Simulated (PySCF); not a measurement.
Gas-phase reaction: SnF₃ + H = SnHF₃

Method: PySCF energies plus ideal-gas RRHO corrections (1 bar). † marks an energy on the PBE0/def2-TZVP geometry and frequencies. CCSD(T) freezes the core. Open shells (unrestricted): SnF₃ (multiplicity 2), H (multiplicity 2); the rest are closed-shell singlets. B3LYP is the form with VWN-RPA correlation. Sn: scalar-relativistic def2 core potential, no spin-orbit coupling. SnF₃, SnHF₃: computed as isolated molecules; such fragments, hydroxides, amides, oligomers or adducts are transient or little studied in the gas. CCSD(T) isn't extrapolated to the basis-set limit; its ΔH°(298 K) is -301.9 kJ in def2-SVP and -313.1 kJ in def2-TZVPP. The harmonic model lacks anharmonicity and excited electronic states, which grow with temperature; levels with a mode under 35 cm⁻¹ are left out.

| level | ΔE electronic, kJ | ΔH°(298 K), kJ | ΔS°(298 K), J/K | ΔG°(600 K), kJ |
|---|---|---|---|---|
| B3LYP/def2-TZVP† | -304 | -290 | -118 | -218 |
| CCSD(T)/def2-SVP† | -316 | -302 | -118 | -230 |
| M06-2X/def2-TZVP† | -308 | -294 | -118 | -222 |
| PBE/def2-TZVP† | -288 | -274 | -118 | -202 |
| PBE0/def2-QZVP† | -303 | -289 | -118 | -217 |
| LDA/def2-TZVP† | -331 | -317 | -118 | -245 |
ΔH° is lowest at LDA/def2-TZVP† and highest at PBE/def2-TZVP†. No reference value is set beside these.
